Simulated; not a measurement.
**Parameter sweep on GaN (P4_2/mmc, 4 atoms in the cell)**

GaN is taken in the tetragonal space group P4₂/mmc (No. 131), Pearson symbol tP4. Cell: a = b = 2.947 Å, c = 5.189 Å, α = β = γ = 90.00°. Ga on 2c is coordinated by 4 N at 1.963 Å (square planar). N on 2e sees 4 Ga at 1.963 Å (tetrahedral). (Neighbours: up to the widest gap in distance over summed covalent radii, below 1.35, at either atom; cation-cation and far metal-metal contacts left out.)

Base run A: PBE, self-consistent single point.

Its settings: basis.ecutwfc = 420 eV; kpoints.mp_grid.grid = 11 11 7; hamiltonian.xc = pbe; hamiltonian.pseudopotentials = {kind: paw} (the program's default PAW files); scf.occupations.method = cold; scf.occupations.width = 0.136 eV.

The starting cell was generated: these elements placed on a structure prototype, without a prior relaxation; it need not be a known phase or ordering of this composition. In the base run, with a pressure of about 16 GPa the cell is away from its equilibrium volume at this level. The program's pressure includes its estimate of the finite-basis (Pulay) stress. The run gives no clean gap (levels at the Fermi energy touch, overlap or are partly filled at this smearing), which alone does not show that the compound is a metal.

Absolute energies have different zeros for different potentials, functionals, Hubbard and dispersion terms and are not compared across them.

Runs:
- B: hamiltonian.xc: pbe → lda [LDA (PW92)]
- C: hamiltonian.xc: pbe → pbesol [PBEsol]
- D: hamiltonian.xc: pbe → rpbe [RPBE]
- E: hamiltonian.xc: pbe → revpbe [revPBE]
- F: hamiltonian.xc: pbe → blyp [BLYP]
- G: basis.ecutwfc: 420 eV → 500 eV; hamiltonian.xc: pbe → r2scan [r2SCAN]

| run | pressure (GPa) |
|---|---|
| A | 15.85 |
| B | 4.31 |
| C | 9.53 |
| D | 19.93 |
| E | 18.82 |
| F | 22.16 |
| G | 10.39 |

Run B against A: The pressure goes from 15.85 to 4.31 GPa.

Run F against A: The pressure goes from 15.85 to 22.16 GPa.

Keys are those of the program.
